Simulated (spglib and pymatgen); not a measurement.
Space group P4/mbm (No. 127); a = b = 8.941 Å, c = 6.378 Å, α = β = γ = 90.00°

| atom | site | symmetry | x | y | z |
|---|---|---|---|---|---|
| Yb | 4g | m.2m | 0.3165 | 0.1835 | 0.0000 |
| Ga | 16l | 1 | 0.0607 | 0.2065 | 0.2919 |
| Ga | 4f | 2.mm | 0.0000 | 0.5000 | 0.2848 |
| Ru | 4h | m.2m | 0.3207 | 0.1793 | 0.5000 |
| Ru | 2a | 4/m.. | 0.0000 | 0.0000 | 0.0000 |

The cell is strained by -2 % along [100]; perpendicular directions and fractional coordinates are kept.

Question: Give the symmetry of the changed crystal and its independent sites.

Answer: Orthorhombic, point group mmm (order 8, from 16), Pearson symbol oP30. Geometry alone; nothing is said of energy. Sites in one of the equivalent settings:

Space group Pbam (No. 55); a = 8.7622 Å, b = 8.9410 Å, c = 6.3782 Å, α = β = γ = 90.00°

```json
[
 {"atom": "Yb", "site": "4g", "symmetry": "..m", "x": "0.3165", "y": "0.1835", "z": "0.0000"},
 {"atom": "Ga", "site": "8i", "symmetry": "1", "x": "0.0607", "y": "0.2065", "z": "0.2919"},
 {"atom": "Ga", "site": "8i", "symmetry": "1", "x": "0.2935", "y": "0.4393", "z": "0.2919"},
 {"atom": "Ga", "site": "4f", "symmetry": "..2", "x": "0.0000", "y": "0.5000", "z": "0.2848"},
 {"atom": "Ru", "site": "4h", "symmetry": "..m", "x": "0.3207", "y": "0.1793", "z": "0.5000"},
 {"atom": "Ru", "site": "2a", "symmetry": "..2/m", "x": "0.0000", "y": "0.0000", "z": "0.0000"}
]
```

Structure: Materials Project mp-644533, relaxed with DFT. (spglib and pymatgen; tolerance 0.01 Å.)
